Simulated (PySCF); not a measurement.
Gas-phase reaction: 4 SiHCl + SiCl₂F₂ ⇌ 2 SiH₂F + 3 Cl + 3 SiCl

Computed with PySCF (xtb for GFN2) and rigid-rotor harmonic-oscillator thermochemistry at 1 bar. † marks an energy on the PBE0/def2-TZVP geometry and frequencies; other levels use their own. CCSD(T) freezes the core. 6-31G* has spherical d functions here. Open shells (unrestricted): SiH₂F (multiplicity 2), Cl (multiplicity 2, electronic degeneracy 6), SiCl (multiplicity 2, electronic degeneracy 4); the rest are closed-shell singlets. GFN2 has no spin-polarisation term. Spin-orbit splitting is ignored; it lowers the true energy and changes the entropy of Cl, SiCl. B3LYP is the form with VWN-RPA correlation. SiHCl, SiH₂F: computed as isolated molecules; such fragments, hydroxides, amides, oligomers or adducts are transient or little studied in the gas. CCSD(T) isn't extrapolated to the basis-set limit; its ΔH°(298 K) is 1212.9 kJ in def2-SVP and 1303.8 kJ in def2-TZVPP. The harmonic model lacks anharmonicity and excited electronic states, which grow with temperature; levels with a mode under 35 cm⁻¹ are left out.

ΔH° and ΔS° at 298 K: B3LYP/6-31G* 1231 kJ, 391 J/K; CCSD(T)/def2-SVP† 1213 kJ, 392 J/K; CCSD(T)/def2-TZVPP† 1304 kJ, 392 J/K; GFN2-xTB 1304 kJ, 389 J/K.

Q: With the heat capacities included, give log10 K (1 bar) at 800, 1000, 1200, 1600, 1800 K from B3LYP/6-31G*, CCSD(T)/def2-SVP†, CCSD(T)/def2-TZVPP†, GFN2-xTB.

A: 
```csv
T (K),B3LYP/6-31G*,CCSD(T)/def2-SVP†,CCSD(T)/def2-TZVPP†,GFN2-xTB
800,-59.9,-58.7,-64.6,-64.7
1000,-43.9,-42.8,-47.6,-47.7
1200,-33.1,-32.3,-36.2,-36.3
1600,-19.7,-19.1,-22.0,-22.1
1800,-15.3,-14.7,-17.3,-17.4
```
